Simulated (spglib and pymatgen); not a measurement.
Space group P-62m (No. 189); a = 6.975 Å, b = 6.975 Å, c = 3.425 Å, α = 90.00°, β = 90.00°, γ = 120.00°

```tsv
atom	site	symmetry	x	y	z
Zr	3g	m2m	0.5959	0.5959	0.5000
Si	2c	-6..	0.3333	0.6667	0.0000
Si	1b	-62m	0.0000	0.0000	0.5000
Re	3f	m2m	0.2544	0.2544	0.0000
```

Problem. Describe the stacking of atomic layers parallel to (110) and the surface mesh of an ideal cut.

Solution. Surface mesh 3.425 Å × 12.081 Å, angle 90.0°, area 41.37 Å². The stacking repeats (up to a lateral shift) every 3.487 Å. Layers (atoms within 0.1 Å grouped), per mesh:

```json
[
 {"layer": "1", "height (Å)": "0.00", "atoms": "Si3", "gap to next (Å)": "0.67"},
 {"layer": "2", "height (Å)": "0.67", "atoms": "Zr", "gap to next (Å)": "0.74"},
 {"layer": "3", "height (Å)": "1.41", "atoms": "Zr2", "gap to next (Å)": "0.36"},
 {"layer": "4", "height (Å)": "1.77", "atoms": "Re", "gap to next (Å)": "0.83"},
 {"layer": "5", "height (Å)": "2.60", "atoms": "Re2", "gap to next (Å)": "0.89"}
]
```

Coordinates from mp-1079238 of the Materials Project (computed, not measured). (spglib and pymatgen; tolerance 0.01 Å.)
